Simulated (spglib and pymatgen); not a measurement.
Space group Fm-3m (No. 225); a = b = c = 10.150 Å, α = β = γ = 90.00°

| atom | site | symmetry | x | y | z |
|---|---|---|---|---|---|
| Li | 4b | m-3m | 0.5000 | 0.5000 | 0.5000 |
| Sc | 4a | m-3m | 0.0000 | 0.0000 | 0.0000 |
| Tl | 8c | -43m | 0.2500 | 0.2500 | 0.2500 |
| Cl | 24e | 4m.m | 0.0000 | 0.0000 | 0.2458 |

Q: Generate every atomic position in the conventional cell.

A: 40 atoms, in fractional coordinates:

```
atom       x       y       z
----  ------  ------  ------
Li    0.0000  0.0000  0.5000
Li    0.0000  0.5000  0.0000
Li    0.5000  0.0000  0.0000
Li    0.5000  0.5000  0.5000
Sc    0.0000  0.0000  0.0000
Sc    0.0000  0.5000  0.5000
Sc    0.5000  0.0000  0.5000
Sc    0.5000  0.5000  0.0000
Tl    0.2500  0.2500  0.2500
Tl    0.2500  0.2500  0.7500
Tl    0.2500  0.7500  0.2500
Tl    0.2500  0.7500  0.7500
Tl    0.7500  0.2500  0.2500
Tl    0.7500  0.2500  0.7500
Tl    0.7500  0.7500  0.2500
Tl    0.7500  0.7500  0.7500
Cl    0.0000  0.0000  0.2458
Cl    0.0000  0.0000  0.7542
Cl    0.0000  0.2458  0.0000
Cl    0.0000  0.2542  0.5000
Cl    0.0000  0.5000  0.2542
Cl    0.0000  0.5000  0.7458
Cl    0.0000  0.7458  0.5000
Cl    0.0000  0.7542  0.0000
Cl    0.2458  0.0000  0.0000
Cl    0.2458  0.5000  0.5000
Cl    0.2542  0.0000  0.5000
Cl    0.2542  0.5000  0.0000
Cl    0.5000  0.0000  0.2542
Cl    0.5000  0.0000  0.7458
Cl    0.5000  0.2458  0.5000
Cl    0.5000  0.2542  0.0000
Cl    0.5000  0.5000  0.2458
Cl    0.5000  0.5000  0.7542
Cl    0.5000  0.7458  0.0000
Cl    0.5000  0.7542  0.5000
Cl    0.7458  0.0000  0.5000
Cl    0.7458  0.5000  0.0000
Cl    0.7542  0.0000  0.0000
Cl    0.7542  0.5000  0.5000
```

The structure is the DFT-relaxed one (GGA, GGA+U or r2SCAN) of Materials Project entry mp-1205649. (spglib and pymatgen; tolerance 0.01 Å.)
